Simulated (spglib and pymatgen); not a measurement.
Space group R-3m, hexagonal axes (No. 166); a = 3.027 Å, b = 3.027 Å, c = 14.867 Å, α = 90.00°, β = 90.00°, γ = 120.00°

```json
[
 {"atom": "Ti", "site": "6c", "symmetry": "3m", "x": "0.0000", "y": "0.0000", "z": "0.2508"},
 {"atom": "C", "site": "3a", "symmetry": "-3m", "x": "0.0000", "y": "0.0000", "z": "0.0000"},
 {"atom": "N", "site": "3b", "symmetry": "-3m", "x": "0.0000", "y": "0.0000", "z": "0.5000"}
]
```

### Question
List all atoms of the conventional cell.

### Answer
12 atoms, in fractional coordinates:

```json
[
 {"atom": "Ti", "x": "0.0000", "y": "0.0000", "z": "0.2508"},
 {"atom": "Ti", "x": "0.0000", "y": "0.0000", "z": "0.7492"},
 {"atom": "Ti", "x": "0.3333", "y": "0.6667", "z": "0.4159"},
 {"atom": "Ti", "x": "0.3333", "y": "0.6667", "z": "0.9175"},
 {"atom": "Ti", "x": "0.6667", "y": "0.3333", "z": "0.0825"},
 {"atom": "Ti", "x": "0.6667", "y": "0.3333", "z": "0.5841"},
 {"atom": "C", "x": "0.0000", "y": "0.0000", "z": "0.0000"},
 {"atom": "C", "x": "0.3333", "y": "0.6667", "z": "0.6667"},
 {"atom": "C", "x": "0.6667", "y": "0.3333", "z": "0.3333"},
 {"atom": "N", "x": "0.0000", "y": "0.0000", "z": "0.5000"},
 {"atom": "N", "x": "0.3333", "y": "0.6667", "z": "0.1667"},
 {"atom": "N", "x": "0.6667", "y": "0.3333", "z": "0.8333"}
]
```

The structure is the DFT-relaxed one (GGA, GGA+U or r2SCAN) of Materials Project entry mp-1217142. (spglib and pymatgen; tolerance 0.01 Å.)
